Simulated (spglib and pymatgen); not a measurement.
Space group P6₃/mmc (No. 194); a = 3.160 Å, b = 3.160 Å, c = 24.365 Å, α = 90.00°, β = 90.00°, γ = 120.00°

```csv
atom,site,symmetry,x,y,z
Al,2c,-6m2,0.3333,0.6667,0.2500
Nb,4e,3m.,0.0000,0.0000,0.1572
Nb,4f,3m.,0.3333,0.6667,0.0552
C,4f,3m.,0.6667,0.3333,0.1087
C,2a,-3m.,0.0000,0.0000,0.0000
```

In the conventional cell, repeated periodically, the C atom at (0.0000, 0.0000, 0.0000) of the first cell is removed; no atom relaxes.

Task: What space group results, and how do the sites split?

Result: Trigonal, point group -3m (order 12, from 24), Pearson symbol hP15. Sites in one of the equivalent settings:

Space group P-3m1 (No. 164); a = b = 3.160 Å, c = 24.365 Å, α = β = 90.00°, γ = 120.00°

```csv
atom,site,symmetry,x,y,z
Al,2d,3m.,0.3333,0.6667,0.2500
Nb,2c,3m.,0.0000,0.0000,0.1572
Nb,2c,3m.,0.0000,0.0000,0.3428
Nb,2d,3m.,0.3333,0.6667,0.0552
Nb,2d,3m.,0.3333,0.6667,0.4448
C,2d,3m.,0.6667,0.3333,0.1087
C,2d,3m.,0.6667,0.3333,0.3913
C,1b,-3m.,0.0000,0.0000,0.5000
```

The structure is the DFT-relaxed one (GGA, GGA+U or r2SCAN) of Materials Project entry mp-3103. (spglib and pymatgen; tolerance 0.01 Å.)
